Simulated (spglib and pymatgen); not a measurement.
Space group P-62m (No. 189); a = b = 7.007 Å, c = 4.063 Å, α = β = 90.00°, γ = 120.00°

```csv
atom,site,symmetry,x,y,z
Nd,3g,m2m,0.5801,0.5801,0.5000
Al,3f,m2m,0.2257,0.2257,0.0000
Ni,2c,-6..,0.3333,0.6667,0.0000
Ni,1b,-62m,0.0000,0.0000,0.5000
```

All Ni atoms are moved by 0.15 Å along [111], the rest is kept.

Which space group has the crystal after this change?

Monoclinic, point group m (order 2, from 12), Pearson symbol mS18. (No energy is implied.) Sites in one of the equivalent settings:

Space group Cm (No. 8); a = 7.007 Å, b = 12.136 Å, c = 4.063 Å, α = 90.00°, β = 90.00°, γ = 90.00°

```csv
atom,site,symmetry,x,y,z
Nd,4b,1,0.2100,0.2100,0.5000
Nd,2a,m,0.0801,0.5000,0.5000
Al,4b,1,0.3871,0.3871,0.0000
Al,2a,m,0.2257,0.0000,0.0000
Ni,4b,1,0.0185,0.3333,0.0185
Ni,2a,m,0.5185,0.5000,0.5185
```

Coordinates from mp-1078757 of the Materials Project (computed, not measured). By spglib and pymatgen, symprec 0.01 Å.
